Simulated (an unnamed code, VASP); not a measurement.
# Hf2W (Hf2W in the C11b ordering): VASP beside the unnamed code

Wanted: the spread between two codes on one cell, functional and k mesh. The cell is generated by rule, not measured, and may not be a known phase. The cell is taken from a series of runs on this material, whose earlier steps may have relaxed, scaled, displaced or heated it; both programs get it as it stands.

Method: plane waves, with VASP 6.6.1 beside it; PBEsol, in the unnamed code.

The structure was built from a prototype and need not be the compound's stable phase.

**1. Set-up**

It takes space group I4/mmm (No. 139, tetragonal). Conventional cell: a = 3.352 Å, b = 3.352 Å, c = 10.296 Å, α = 90.00°, β = 90.00°, γ = 90.00°. Nearest to W lie 8 Hf at 2.83 Å. Nearest to Hf lie 4 W at 2.83 Å and 5 Hf at 3.09 to 3.14 Å. Farther neighbours are not listed.

**2. VASP: relaxation of cell and atoms, PBEsol, pair 1**

The relaxed volume is the usual yardstick between codes: in a stiff, nearly cubic crystal its relative difference is about their pressure difference at one cell divided by the bulk modulus.

Lines of VASP's logs that name or quote its potential files are left out.

Contents of INCAR:

```
SYSTEM = Hf2W
PREC = Accurate
ENCUT = 600
EDIFF = 1E-07
NELM = 120
ISMEAR = 1
SIGMA = 0.2
LREAL = .FALSE.
ALGO = Normal
GGA = PS
NBANDS = 19
LASPH = .TRUE.
LORBIT = 11
LWAVE = .FALSE.
LCHARG = .FALSE.
ISIF = 3
IBRION = 2
NSW = 80
EDIFFG = -0.005
GGA_COMPAT = .FALSE.
NELMIN = 4
KPAR = 2
```

Contents of POSCAR:

```
Hf2W
1.0
    3.3516200000      0.0000000000      0.0000000000
    0.0000000000      3.3516200000      0.0000000000
    1.6758100000      1.6758100000      5.1479050000
W Hf
1 2
Direct
    0.0000000000      0.0000000000      0.0000000000
    0.6502951201      0.6502951201      0.6994097599
    0.3497047828      0.3497047828      0.3005904344
```

Contents of KPOINTS:

```
Automatic mesh
0
Gamma
8 8 8
0 0 0
```

Potentials, in the order of the species: W and Hf_pv (PBE family, release 64).

On the command line:

```console
mpirun -np 2 vasp_std
```

Numbers of over 12 decimals in the logs are rounded to 6 here.

What it wrote:

```text
[banner, memory and clock lines left out]
running    2 mpi-ranks, on    1 nodes
 distrk:  each k-point on    1 cores,    2 groups
 distr:  one band on    1 cores,    1 groups

 POSCAR found type information on POSCAR W Hf
 POSCAR found :  2 types and       3 ions
|                                                                             |
|               ----> ADVICE to this user running VASP <----                  |
|                                                                             |
|     You enforced a specific xc type in the INCAR file but a different       |
|     [... a line on the potential file left out ...]
|     I HOPE YOU KNOW WHAT YOU ARE DOING!                                     |
|                                                                             |

 LDA part: xc-table for (Slater+PW92), standard interpolation
 POSCAR, INCAR and KPOINTS ok, starting setup
 FFT: planning ... GRIDC
 FFT: planning ... GRID_SOFT
 FFT: planning ... GRID
 WAVECAR not read
 entering main loop
       N       E                     dE             d eps       ncg     rms          rms(c)
DAV:   1     0.896793787643E+02    0.89679E+02   -0.15333E+04  2330   0.144E+03
DAV:   2    -0.288324642995E+02   -0.11851E+03   -0.11481E+03  2557   0.329E+02
DAV:   3    -0.356544674145E+02   -0.68220E+01   -0.65456E+01  3090   0.481E+01
DAV:   4    -0.358074232361E+02   -0.15296E+00   -0.15039E+00  2949   0.682E+00
DAV:   5    -0.358097631590E+02   -0.23399E-02   -0.23341E-02  3130   0.796E-01    0.761E+01
DAV:   6    -0.348722936556E+02    0.93747E+00   -0.15686E+00  2501   0.659E+00    0.458E+01
DAV:   7    -0.349870909513E+02   -0.11480E+00   -0.40331E+00  3005   0.985E+00    0.831E+00
DAV:   8    -0.345619955545E+02    0.42510E+00   -0.35650E+00  2971   0.680E+00    0.418E+00
DAV:   9    -0.345310573522E+02    0.30938E-01   -0.21201E-01  2952   0.207E+00    0.112E+00
DAV:  10    -0.345309343765E+02    0.12298E-03   -0.94940E-03  2669   0.637E-01    0.568E-01
DAV:  11    -0.345305169109E+02    0.41747E-03   -0.19762E-03  3194   0.222E-01    0.118E-01
DAV:  12    -0.345305247098E+02   -0.77989E-05   -0.10087E-04  2728   0.571E-02    0.897E-02
DAV:  13    -0.345305199525E+02    0.47574E-05   -0.28678E-05  3069   0.232E-02    0.370E-03
DAV:  14    -0.345305200700E+02   -0.11751E-06   -0.94403E-07  2689   0.690E-03    0.604E-03
DAV:  15    -0.345305199649E+02    0.10504E-06   -0.74705E-08  1650   0.154E-03    0.168E-03
DAV:  16    -0.345305199693E+02   -0.43794E-08   -0.10054E-08  1552   0.810E-04
   1 F= -.34530520E+02 E0= -.34531765E+02  d E =-.345305E+02
[...]
2 F= -.34526734E+02 E0= -.34527868E+02  d E =0.378574E-02
[...]
3 F= -.34532103E+02 E0= -.34533336E+02  d E =-.158306E-02
[...]
4 F= -.34532214E+02 E0= -.34533489E+02  d E =-.111284E-03
[...]
5 F= -.34532248E+02 E0= -.34533555E+02  d E =-.144608E-03
[...]
6 F= -.34532265E+02 E0= -.34533562E+02  d E =-.171165E-04
[...]
7 F= -.34532265E+02 E0= -.34533548E+02  d E =-.169914E-04
 curvature:  -0.23 expect dE=-0.842E-06 dE for cont linesearch -0.767E-06
 ZBRENT: interpolating
 opt :   1.8199  next Energy=   -34.532268 (dE=-0.205E-04)
 bond charge predicted
       N       E                     dE             d eps       ncg     rms          rms(c)
DAV:   1    -0.345322700998E+02   -0.54294E-05   -0.25638E-03  2248   0.368E-01    0.510E-02
DAV:   2    -0.345322735538E+02   -0.34539E-05   -0.15946E-04  2982   0.846E-02    0.291E-02
DAV:   3    -0.345322694535E+02    0.41002E-05   -0.31806E-05  2945   0.239E-02    0.947E-03
DAV:   4    -0.345322684858E+02    0.96774E-06   -0.43004E-06  2989   0.110E-02    0.732E-03
DAV:   5    -0.345322683254E+02    0.16041E-06   -0.72548E-07  2818   0.488E-03    0.312E-03
DAV:   6    -0.345322683581E+02   -0.32761E-07   -0.61433E-08  1391   0.188E-03
   8 F= -.34532268E+02 E0= -.34533559E+02  d E =-.207214E-04
 curvature:  -1.03 expect dE=-0.232E-06 dE for cont linesearch -0.101E-07
 trial: gam= 0.01120 g(F)=  0.730E-08 g(S)=  0.217E-06 ort =-0.515E-06 (trialstep = 0.119E+01)
 search vector abs. value=  0.216E-06
 reached required accuracy - stopping structural energy minimisation
```

Parts of OUTCAR (step 2):

```text
ion  position               nearest neighbor table
   1  0.000  0.000  0.000-   2 2.83   2 2.83   2 2.83   2 2.83   3 2.83   3 2.83   3 2.83   3 2.83
                             3 3.60   2 3.60
   2  0.650  0.650  0.699-   1 2.83   1 2.83   1 2.83   1 2.83   3 3.09   3 3.14   3 3.14   3 3.14
                             3 3.14   1 3.60
   3  0.350  0.350  0.301-   1 2.83   1 2.83   1 2.83   1 2.83   2 3.09   2 3.14   2 3.14   2 3.14
                             2 3.14   1 3.60

  LATTYP: Found a body centered tetragonal cell.
 ALAT       =     3.3516200000
 C/A-ratio  =     3.0718906081

 Subroutine GETGRP returns: Found 16 space group operations
 (whereof 16 operations were pure point group operations)

The static configuration has the point symmetry D_4h.

 Found     59 irreducible k-points:

   k-points           NKPTS =     59   k-points in BZ     NKDIM =     59   number of bands    NBANDS=     19

   dimension x,y,z NGX =    28 NGY =   28 NGZ =   48
   dimension x,y,z NGXF=    56 NGYF=   56 NGZF=   96

   ENCUT  =  600.0 eV  44.10 Ry    6.64 a.u.   6.69  6.69 11.32*2*pi/ulx,y,z

   NELECT =      26.0000    total number of electrons

 k-points in reciprocal lattice and weights: Automatic mesh
   0.00000000  0.00000000  0.00000000       0.002
   0.12500000  0.00000000  0.00000000       0.016
   0.25000000  0.00000000  0.00000000       0.016
   0.37500000  0.00000000  0.00000000       0.016
   0.50000000  0.00000000  0.00000000       0.008
   0.12500000  0.12500000  0.00000000       0.016
   0.25000000  0.12500000  0.00000000       0.031
   0.37500000  0.12500000  0.00000000       0.031
   0.50000000  0.12500000  0.00000000       0.031
[...]
-0.12500000 -0.12500000  0.37500000       0.008
   0.00000000  0.00000000  0.50000000       0.002

 average (electrostatic) potential at core
       1 -38.9579       2 -35.7793       3 -35.7793

 E-fermi :   5.3574

 k-point     1 :       0.0000    0.0000    0.0000
  band No.  band energies     occupation
    ...
      7      -2.3032      2.00000
      8       2.1660      2.00000
      9       2.5858      2.00000
     10       2.8050      2.00000
     11       4.1517      2.00000
     12       5.8239     -0.00473
     13       5.8689     -0.00178
     14       5.8689     -0.00178
     15       8.0028     -0.00000
     16       8.3504     -0.00000
    ...

 k-point     2 :       0.1250    0.0000    0.0000
  band No.  band energies     occupation
    ...
      7      -1.9315      2.00000
      8       2.2176      2.00000
      9       2.7000      2.00000
     10       2.8554      2.00000
     11       4.2454      2.00000
     12       5.5607     -0.05351
     13       5.7574     -0.01598
     14       6.0042     -0.00005
     15       7.0487     -0.00000
     16       7.7361     -0.00000
    ...

 k-point     3 :       0.2500    0.0000    0.0000
  band No.  band energies     occupation
    ...
      9       2.5864      2.00000
     10       3.4582      2.00000
     11       4.8188      2.00094
     12       4.8855      2.00424
     13       5.2555      1.75018
     14       5.9462     -0.00025
     15       6.8942     -0.00000
     16       7.5528     -0.00000
     17       7.9592     -0.00000
     18       7.9709     -0.00000
    ...

  Total       -0.0011332     -0.0011332     -0.0033074      0.0000000     -0.0000000      0.0000000
  in kB       -0.0315940     -0.0315940     -0.0922127      0.0000000     -0.0000000      0.0000000
  external PRESSURE =      -0.0518003 kB  Pullay stress =       0.0000000 kB

  energy-cutoff  :      600.00
  volume of cell :       57.46
      direct lattice vectors                 reciprocal lattice vectors
     3.339046807  0.000000000  0.000000000     0.299486667 -0.000000000 -0.097009687
     0.000000000  3.339046807 -0.000000000     0.000000000  0.299486667 -0.097009687
     1.669523404  1.669523404  5.154124461     0.000000000  0.000000000  0.194019374

 POSITION                                       TOTAL-FORCE (eV/Angst)
 -----------------------------------------------------------------------------------
      0.00000      0.00000      0.00000        -0.000000      0.000000      0.000000
      3.33905      3.33905      3.60722        -0.000000     -0.000000      0.000275
      1.66952      1.66952      1.54691         0.000000      0.000000     -0.000275
 -----------------------------------------------------------------------------------
    total drift:                               -0.000000     -0.000000     -0.000271

  FREE ENERGIE OF THE ION-ELECTRON SYSTEM (eV)
  ---------------------------------------------------
  free  energy   TOTEN  =       -34.5322683581 eV

  energy  without entropy=      -34.5361390911  energy(sigma->0) =      -34.53355860

 reached required accuracy - stopping structural energy minimisation

 total charge
# of ion       s       p       d       tot
------------------------------------------
    1        0.671   0.479   4.293   5.443
    2        0.397   6.463   1.693   8.553
    3        0.397   6.463   1.693   8.553
--------------------------------------------------
tot          1.464  13.405   7.680  22.549

[... 3 further parts left out ...]
```

**3. The unnamed code: relaxation of cell and atoms, PBEsol, pair 1**

The unnamed code runs on its default PAW (the set named soft_2) files.

The same cell, functional, mesh and smearing now go to the unnamed code, which takes its cutoff from its data sets.

Contents of input.yaml:

```yaml
crystal:
  lattice:
    - [3.3516201109, 0.0, 0.0]
    - [0.0, 3.3516201109, 0.0]
    - [1.6758100555, 1.6758100555, 5.1479053558]
  atoms:
    - { symbol: W, position: [0.0, 0.0, 0.0] }
    - { symbol: Hf, position: [0.6502951918, 0.6502951918, 0.6994096163] }
    - { symbol: Hf, position: [0.3497048082, 0.3497048082, 0.3005903837] }
kpoints:
  mp_grid: { grid: [8, 8, 8] }
hamiltonian:
  xc: pbesol
scf:
  occupations: { method: methfessel_paxton, width: 0.2 }
output:
  forces: true
  stress: true
  eigenvalues: true
relax:
  adjacent_minimum: "off"
  f_tol: 0.001
  max_steps: 60
  cell: { stress_tol: 0.01 }
```

On the command line:

```console
dft run input.yaml --threads 4 --pin off --max-ram 8192MiB --backend cpu --events-out ev --progress --plain --runs-dir out
```

What it wrote:

```text
Engine: dft, x86_64-unknown-linux-gnu
Pseudopotentials: kind: paw
Pseudopotential: W, paw, valence charge 14, recommended cutoff 420 eV (normal), W.paw
Pseudopotential: Hf, paw, valence charge 26, recommended cutoff 420 eV (normal), Hf.paw
Functional definition: PBEsol
  exchange = pbesol_x
  correlation = pbesol_c
Crystal: 3 atoms, lattice volume = 57.828 Å³
Basis set: ecut = 420 eV, 1157 PW (Γ), exchange–correlation on 48×48×80 points (8 copies of the dense FFT grid, shifted against one another)
Bands: 40, of which v1, the nominal top of the filled ones, is band 33 counted from 1 (32 counted from 0)
Symmetry: 16 space group operations
Space group: I4/mmm (ITA 139), of the structure as read, at distance tolerance 3.9e-5 Å
k-points: 59 of 512
Non-local potential: W, projectors of the file, l = 0: 3, l = 1: 2, l = 2: 2, l = 3: 1
Non-local potential: Hf, projectors of the file, l = 0: 3, l = 1: 2, l = 2: 2, l = 3: 3
PAW form: soft (Blöchl's): semilocal exchange-correlation on the pseudo side does not see the compensation charge
PAW frozen core: W, regenerated for the run's functional, and the local potential with it (the file was generated under x = pbe(κ = 0.804, μ = 0.219515), c = pbe(β = 0.066725))
PAW frozen core: Hf, regenerated for the run's functional, and the local potential with it (the file was generated under x = pbe(κ = 0.804, μ = 0.219515), c = pbe(β = 0.066725))
PAW one-centre angular grid: W, 590 points (default); XC on 64 Gauss nodes
PAW one-centre angular grid: Hf, 590 points (default); XC on 64 Gauss nodes
Initial density: superposition of atomic densities (neutral atoms: chi_scale 0, normalization atom), corrected by the library's trained network
Initial wavefunctions: pseudopotential atomic-orbital guess
Functional: x = pbesol(κ = 0.804, μ = 0.123457), c = pbesol(β = 0.046)
SCF iter   1: F=—  HF=-41452.274425 eV  |F-HF|=—  |Δ(HF+E_count)|=         —  Δρ=9.39e-3  dr2=1.59e-1  ethr=1.77e-3  ⟨swp⟩=4.9  Hψ=7794  notcnv=0
preconditioner: auto → Kerker (q_TF=auto, 2.789 Å⁻¹)  [metal: Δε(μ)=0.017 eV  Ē_g=18.196 eV  σ=0.200 eV  W_gap=0.07  n_scr=24 (ndim 8)  ℏωp=37.8 eV  f_vac=0.000  D(μ)=4.09/eV (n_scr^D=32)]
SCF iter   2: F=—  HF=-41452.260234 eV  |F-HF|=—  |Δ(HF+E_count)|=   1.42e-2  S|Δr|=    0.00e0  Δρ=5.22e-3  dr2=5.08e-2  ethr=2.41e-4  ⟨swp⟩=1.0  Hψ=2833  notcnv=0
SCF iter   3: F=—  HF=-41452.253073 eV  |F-HF|=—  |Δ(HF+E_count)|=   7.16e-3  S|Δr|=    0.00e0  Δρ=9.41e-4  dr2=4.89e-4  ethr=7.70e-5  ⟨swp⟩=2.0  Hψ=2699  notcnv=0
SCF iter   4: F=—  HF=-41452.252747 eV  |F-HF|=—  |Δ(HF+E_count)|=   3.26e-4  S|Δr|=    0.00e0  Δρ=5.22e-4  dr2=1.70e-4  ethr=7.41e-7  ⟨swp⟩=2.1  Hψ=4171  notcnv=0
SCF iter   5: F=—  HF=-41452.252661 eV  |F-HF|=—  |Δ(HF+E_count)|=   8.54e-5  S|Δr|=    0.00e0  Δρ=1.83e-4  dr2=2.63e-5  ethr=2.57e-7  ⟨swp⟩=2.0  Hψ=3525  notcnv=0  defer=2
SCF iter   6: F=—  HF=-41452.252663 eV  |F-HF|=—  |Δ(HF+E_count)|=   1.53e-6  S|Δr|=    0.00e0  Δρ=3.34e-5  dr2=9.69e-7  ethr=3.98e-8  ⟨swp⟩=2.0  Hψ=3619  notcnv=0  defer=8
SCF iter   7: F=-41452.252662 eV  HF=-41452.252662 eV  |F-HF|=1.89e-8  |Δ(HF+E_count)|=   3.51e-7  S|Δr|=    0.00e0  Δρ=6.61e-6  dr2=2.25e-8  ethr=1.52e-10  ⟨swp⟩=9.5  Hψ=11934  notcnv=0
SCF 1 converged in 7 iterations: F = -41452.252662 eV  dr2 = 2.25e-8
  greatest PAW one-centre occupation: 1.000 electrons in one spin orbital (limit 2), on the W atom at site 0 (counted from 0), in its partial waves of l = 0
relax step   1: F+E_penalty+E_count = -41452.25266241 eV  Δ(F+E_penalty+E_count) = +0.000e0 eV  max|allowed force component| = 3.048e-3 eV/Å  Δτ_max = 0.0000 Å  P = -0.435 GPa  Ω = 57.828 Å³  (7 SCF iters, dr2 threshold 1.00e-7 eV, accepted)
[...]
relax step   3: F+E_penalty+E_count = -41452.25312733 eV  Δ(F+E_penalty+E_count) = -4.649e-4 eV  max|allowed force component| = 3.142e-3 eV/Å  Δτ_max = 0.0010 Å  P = +0.001 GPa  Ω = 57.659 Å³  energy of the carried Pulay correction = +5.290e-5 eV  (11 SCF iters, accepted)
[...]
relax step   4: F+E_penalty+E_count = -41452.25313178 eV  Δ(F+E_penalty+E_count) = -4.450e-6 eV  max|allowed force component| = 1.325e-3 eV/Å  Δτ_max = 0.0003 Å  P = +0.006 GPa  Ω = 57.663 Å³  energy of the carried Pulay correction = +5.173e-5 eV  (4 SCF iters, dr2 threshold 3.60e-9 eV, accepted)
[...]
relax step   5: F+E_penalty+E_count = -41452.25313081 eV  Δ(F+E_penalty+E_count) = +9.682e-7 eV  max|allowed force component| = 4.322e-4 eV/Å  Δτ_max = 0.0002 Å  P = +0.002 GPa  Ω = 57.668 Å³  energy of the carried Pulay correction = +5.020e-5 eV  (5 SCF iters, dr2 threshold 4.78e-10 eV, accepted)
[...]
relax step   6: F+E_penalty+E_count = -41452.25307372 eV  Δ(F+E_penalty+E_count) = +5.709e-5 eV  max|allowed force component| = 4.625e-4 eV/Å  Δτ_max = 0.0000 Å  P = +0.002 GPa  Ω = 57.668 Å³  stress off target by 4.26e-3 GPa  SCF on the basis re-selected at this cell (its energy is not comparable with the rows above)  (6 SCF iters)
basis re-selected at this cell: Δ(F+E_penalty+E_count) = +5.709e-5 eV, ΔP = +0.000 GPa vs the last step (what re-selecting the basis moved, of the pressure what is left beyond the Pulay correction that the steps carried, after the strain that the cell walked since its last selection, with what the two solves' SCF thresholds leave and, on support functions, any second-order correction that the steps lacked; it is no m [...]
SCF converged after 6 iterations
Stability not checked: this state was not tested for a lower state beside it, because cold or Methfessel-Paxton smearing, or corrected tetrahedra, fill the levels in a way that the test cannot read (fill_not_monotonic; see scf.lower_state_search)
Free energy (F): -41452.253074 eV
Harris-Foulkes:  -41452.253074 eV  (|F-HF|=0.00e0)
Internal energy: -41452.256872 eV  (E = F + TS)
E sigma→0 (E₀):  -41452.254023 eV
Entropy (-TS):   0.003798 eV (1.266 meV/atom)
Fermi energy:    21.028649 eV
--- Per-component energies (eV) ---
  E_band       = 76.056952
  E_kinetic    = 1304.437279
  E_local      = -10665.824949  (includes V_loc(G=0)·N_el)
  E_nonlocal   = -2471.126938
  E_hartree    = 4987.000373
  E_xc         = -861.959783
  E_vxc        = -772.317473  (∫ρ·V_xc dr)
  E_paw        = -22052.751529  (= ΣΔE_a)
  E_vpaw       = 2706.888363  (= ΣTr[D̂ρ^β])
  E_aug_tail   = -0.000064  (compensation charges beyond the density's cutoff)
  E_ewald      = -11694.755237
  E_core_change = 2.723975  (= ΣΔE_core)
  E_smearing   = 0.003798  (= −TS)
  E_closure    = 0.000000  (closes the sum)
  Σ components = -41452.253074   (vs F -41452.253074, Δ=0.00e0)
--- Forces (eV/Å), atoms counted from 1 ---
  atom   1  W     -0.00000000    -0.00000000     0.00000000
  atom   2  Hf    -0.00000000    -0.00000000    -0.00046250
  atom   3  Hf     0.00000000     0.00000000     0.00046250
  max |Σ_I F_I| component: 5.42e-20 eV/Å
--- Stress (GPa, compression-positive) ---
        0.001372      -0.000000       0.000000
       -0.000000       0.001372       0.000000
        0.000000       0.000000       0.004260
  P = ⅓ Tr σ = 0.0023 GPa (0.023 kbar)
--- Band table (eV; the first three rows and the last of 59) ---
  k-point 0: bands = [... 29 lower, 18.4987, 19.8136, 21.4944, 21.5380, 21.5380, 23.7173, 24.0054, 24.0054, ... 3 higher]
  k-point 1: bands = [... 29 lower, 18.2778, 20.0517, 21.5222, 21.5222, 21.5253, 23.3438, 23.3438, 24.0288, ... 3 higher]
  k-point 2: bands = [... 29 lower, 17.9471, 20.6415, 21.4851, 21.4851, 21.6048, 22.8223, 22.8223, 24.1633, ... 3 higher]
  k-point 58: bands = [... 29 lower, 19.5709, 19.9811, 20.0046, 20.0046, 22.0547, 22.0547, 24.0124, 24.3131, ... 3 higher]
--- Relaxed structure (5 steps of the walk, 4 accepted, 1 SCFs on fresh bases) ---
  F+E_penalty+E_count = -41452.25307372 eV   max|allowed force component| = 4.625e-4 eV/Å   (the final SCF, on the basis selected at the relaxed cell)
  cell:  # Å, volume = 57.6679 Å³
    - [3.344242, -2.0483204499098187e-19, -1.6240750453036453e-11]
    - [-2.0483204499240044e-19, 3.344242, -1.624075074511506e-11]
    - [1.672121, 1.672121, 5.156312]
  atoms:
    - { symbol: W, position: [0, 0, 0] }
    - { symbol: Hf, position: [0.650343, 0.650343, 0.699314] }
    - { symbol: Hf, position: [0.349657, 0.349657, 0.300686] }
```

Elapsed: 8.8 s, on 4 threads of Intel Xeon Platinum 8375C at 2.90GHz (Ice Lake), shared host; peak memory 0.54 GiB.

**4. Side by side**

Known differences besides the potentials themselves: the data sets hold 66 valence electrons in the unnamed code (on its default PAW (the set named soft_2) files) and 26 in VASP; the cutoff is 420 eV in the unnamed code and 600 eV in VASP; the unnamed code makes its cores anew for this functional, VASP keeps those of its PBE data sets; the unnamed code adds a Pulay correction to the stress that steers its cell, VASP none. Total energies have different zeros and are not compared.

Compared:

| quantity | unnamed code | VASP | difference |
| --- | --- | --- | --- |
| volume (Å³) | 57.67 | 57.46 | +0.35 % |
| edge a after relaxation, in the typed setting (Å) | 3.344 | 3.339 | +0.16 % |
| edge c after relaxation, in the typed setting (Å) | 5.673 | 5.669 | +0.06 % |

[end of part 1 of 2]

[Lines on the potential files, build, host, timing and source positions are cut from VASP's logs without a mark.]

[Logs are printed without paths, hosts, clocks, repeated set-up lines and the standing remarks that a program may print on its own settings, such as how far it seeks lower states.]

[Hosts, paths, dates, database ids (printed as entryN), source tags and the programs' standing remarks are cut or masked in the printed files.]

[VASP runs that did not converge can be left out without a line of their own.]
